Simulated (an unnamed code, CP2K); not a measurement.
A CP2K input for a self-consistent single point of LaSiNi₄ (P1, 6 atoms in the cell) (DFT PBEsol, GPW, DZVP-MOLOPT-SR-GTH basis, GTH-PBE potentials (GTH_POTENTIALS)):

```
&GLOBAL
  PROJECT calc
  RUN_TYPE ENERGY_FORCE
  PRINT_LEVEL MEDIUM
&END GLOBAL
&FORCE_EVAL
  METHOD Quickstep
  STRESS_TENSOR ANALYTICAL
  &DFT
    BASIS_SET_FILE_NAME BASIS_MOLOPT
    BASIS_SET_FILE_NAME BASIS_MOLOPT_UCL
    POTENTIAL_FILE_NAME GTH_POTENTIALS
    &QS
      METHOD GPW
      EPS_DEFAULT 1E-10
    &END QS
    &MGRID
      CUTOFF 600
      REL_CUTOFF 60
      NGRIDS 5
    &END MGRID
    &SCF
      SCF_GUESS ATOMIC
      EPS_SCF 1E-6
      MAX_SCF 100
      ADDED_MOS 15
      &DIAGONALIZATION
        ALGORITHM STANDARD
      &END DIAGONALIZATION
      &MIXING
        METHOD BROYDEN_MIXING
        ALPHA 0.2
        NBUFFER 10
        BETA 1
      &END MIXING
      &SMEAR ON
        METHOD FERMI_DIRAC
        ELECTRONIC_TEMPERATURE [K] 1160.45
      &END SMEAR
    &END SCF
    &KPOINTS
      SCHEME MONKHORST-PACK 4 4 5
      GAMMA_CENTERED T
    &END KPOINTS
    &XC
      &XC_FUNCTIONAL
        &PBE
          PARAMETRIZATION PBESOL
        &END PBE
      &END XC_FUNCTIONAL
    &END XC
    &PRINT
      &MO
        EIGENVALUES T
        OCCUPATION_NUMBERS T
        NDIGITS 8
        FILENAME mo
        &EACH
          QS_SCF 0
        &END EACH
        ADD_LAST NUMERIC
      &END MO
      &MULLIKEN ON
      &END MULLIKEN
    &END PRINT
  &END DFT
  &SUBSYS
    &CELL
      ABC 4.87294900 4.87294929 3.94953000
      ALPHA_BETA_GAMMA 90.00000000 90.00000000 115.31629428
      PERIODIC XYZ
    &END CELL
    &COORD
      SCALED
      La       0.00598900     0.01195200     0.00904900
      Si       0.48933500     0.51531000     0.49364300
      Ni       0.34440100     0.65339300    -0.00104000
      Ni       0.65528300     0.33872100    -0.01393600
      Ni       0.50329400     0.00002100     0.48380900
      Ni       0.00169900     0.48060100     0.52847700
    &END COORD
    &KIND La
      BASIS_SET DZVP-MOLOPT-SR-GTH
      POTENTIAL GTH-PBE-q11
    &END KIND
    &KIND Si
      BASIS_SET DZVP-MOLOPT-SR-GTH
      POTENTIAL GTH-PBE-q4
    &END KIND
    &KIND Ni
      BASIS_SET DZVP-MOLOPT-SR-GTH
      POTENTIAL GTH-PBE-q18
    &END KIND
  &END SUBSYS
  &PRINT
    &FORCES ON
    &END FORCES
    &STRESS_TENSOR ON
    &END STRESS_TENSOR
  &END PRINT
&END FORCE_EVAL
```

Question: Translate this input to the unnamed code.

Answer: One input that does it (others would too):

Input for the unnamed code:
```yaml
# LaSiNi4
crystal:
  lattice:
    - [2.606880, -4.117015, 0.000000]
    - [2.606880, 4.117015, 0.000000]
    - [0.000000, 0.000000, 3.949530]
  atoms:
    - { symbol: La, position: [0.005989, 0.011952, 0.009049] }
    - { symbol: Si, position: [0.489335, 0.515310, 0.493643] }
    - { symbol: Ni, position: [0.344401, 0.653393, -0.001040] }
    - { symbol: Ni, position: [0.655283, 0.338721, -0.013936] }
    - { symbol: Ni, position: [0.503294, 0.000021, 0.483809] }
    - { symbol: Ni, position: [0.001699, 0.480601, 0.528477] }
basis:
  ecutwfc: 420.0
kpoints:
  mp_grid: { grid: [4, 4, 5] }
hamiltonian:
  xc: pbesol
  pseudopotentials: { paw: { folder: ./paw }, kind: paw }
scf:
  occupations: { method: fermi_dirac, width: 0.1 }
output:
  forces: true
  eigenvalues: true
  stress: true
```

Basis settings and potentials, where a program has them, do not carry over. This input uses DFT, PBEsol, plane waves, PAW files made with PBE.

The starting cell comes from a database of computed structures (which also holds hypothetical and non-ambient phases and stackings), without a prior relaxation at this level. Its atoms were displaced at random from the sites of space group no. 65.
